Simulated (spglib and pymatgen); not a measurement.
```cif
data_CuMg3O4
_chemical_formula_sum 'Mg3 Cu1 O4'
_space_group_name_H-M_alt 'Pm-3m'
_space_group_IT_number 221
_space_group_name_Hall '-P 4 2 3'
_cell_length_a 4.19964
_cell_length_b 4.19964
_cell_length_c 4.19964
_cell_angle_alpha 90.000
_cell_angle_beta 90.000
_cell_angle_gamma 90.000
loop_
_atom_site_label
_atom_site_type_symbol
_atom_site_symmetry_multiplicity
_atom_site_Wyckoff_symbol
_atom_site_fract_x
_atom_site_fract_y
_atom_site_fract_z
_atom_site_occupancy
Mg1 Mg 3 c 0.00000 0.50000 0.50000 1
Cu1 Cu 1 a 0.00000 0.00000 0.00000 1
O1 O 3 d 0.00000 0.00000 0.50000 1
O2 O 1 b 0.50000 0.50000 0.50000 1
```

Question: List the strongest reflections for Mo Kα radiation (λ = 0.71073 Å).

Answer: Simulated powder pattern, Mo Kα, λ = 0.71073 Å (kinematic, ideal powder, no thermal factors, no anomalous dispersion; the 30 strongest lines at most, above 1 %, up to 2θ = 45°):

| 2θ (°) | I/Imax (%) | hkl |
|---|---|---|
| 9.71 | 25 | (100) |
| 13.75 | 22 | (110) |
| 16.86 | 30 | (111) |
| 19.49 | 100 | (200) |
| 21.81 | 12 | (210) |
| 23.92 | 9.3 | (211) |
| 27.69 | 63 | (220) |
| 29.41 | 5.9 | (221)+(300) |
| 31.04 | 3.9 | (310) |
| 32.60 | 16 | (311) |
| 34.09 | 19 | (222) |
| 35.53 | 2.4 | (320) |
| 36.92 | 4.2 | (321) |
| 39.57 | 7.9 | (400) |
| 40.84 | 2.9 | (410)+(322) |
| 42.08 | 1.9 | (411)+(330) |
| 43.29 | 5.7 | (331) |
| 44.47 | 19 | (420) |

Coordinates from mp-1099249 of the Materials Project (computed, not measured). By spglib and pymatgen, symprec 0.01 Å.
